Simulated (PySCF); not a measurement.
Gas-phase reaction: PH₃ + 6 PO → 3 HPO₂ + P₄

Computed with PySCF (xtb for GFN2) and rigid-rotor harmonic-oscillator thermochemistry at 1 bar. † marks an energy on the PBE0/def2-TZVP geometry and frequencies; other levels use their own. MP2 and CCSD(T) freeze the core. Open shells (unrestricted): PO (multiplicity 2); the rest are closed-shell singlets. GFN2 has no spin-polarisation term. Spin-orbit splitting is ignored; it lowers the true energy and changes the entropy of PO. B3LYP is the form with VWN-RPA correlation. HPO₂: computed as isolated molecules; such fragments, hydroxides, amides, oligomers or adducts are transient or little studied in the gas. MP2 isn't extrapolated to the basis-set limit. CCSD(T) isn't extrapolated to the basis-set limit.

```
level               ΔH°(298 K), kJ
------------------  --------------
B3LYP/def2-TZVP†             -1026
CCSD(T)/def2-SVP†       (withheld)
GFN2-xTB                (withheld)
MP2/def2-TZVPP†              -1205
PBE/def2-TZVP†          (withheld)
PBE0/def2-QZVP†         (withheld)
PBE0/def2-SVP†               -1166
LDA/def2-TZVP†               -1379
ωB97X-V/def2-TZVP†           -1139
```

Task: Fill in the missing entries.

Result: 
- CCSD(T)/def2-SVP†, ΔH°(298 K), kJ: -977
- GFN2-xTB, ΔH°(298 K), kJ: -1000
- PBE/def2-TZVP†, ΔH°(298 K), kJ: -1154
- PBE0/def2-QZVP†, ΔH°(298 K), kJ: -1184
